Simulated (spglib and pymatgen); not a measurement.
The cell below is in an arbitrary setting: basis, origin, orientation and order of atoms are not standard.

```xyz
8
Lattice="3.0509 4.7895 1.8763 7.2241 -4.7877 0.4746 -0.5443 8.7570 -2.4054" Properties=species:S:1:pos:R:3 pbc="T T T"
Hg     5.6613     6.7011    -0.0351
Hg     4.4242    -0.0900     0.2487
Hg     3.3954     5.5253    -1.9416
Hg     1.6061    10.7805    -1.0579
Hg     2.9354     5.6372     1.3173
Hg     1.1216     7.6388    -0.8428
Sr     4.9957     3.2317     0.0779
Sr     0.5501     4.3171    -0.6720
```

Task: Find the space group, the conventional cell and the occupied Wyckoff positions.

Result: Orthorhombic, point group mmm, Pearson symbol oP8; the primitive cell holds 8 atoms. Sites, in one of the equivalent choices of origin:

Space group Pmmn, origin choice 1 (No. 59); a = 5.323 Å, b = 6.856 Å, c = 5.981 Å, α = β = γ = 90.00°

```csv
atom,site,symmetry,x,y,z
Sr,2a,mm2,0.0000,0.0000,0.3634
Hg,4e,m..,0.5000,0.2478,0.1520
Hg,2b,mm2,0.0000,0.5000,0.2987
```

Coordinates from mp-982376 of the Materials Project (computed, not measured). By spglib and pymatgen, symprec 0.01 Å.
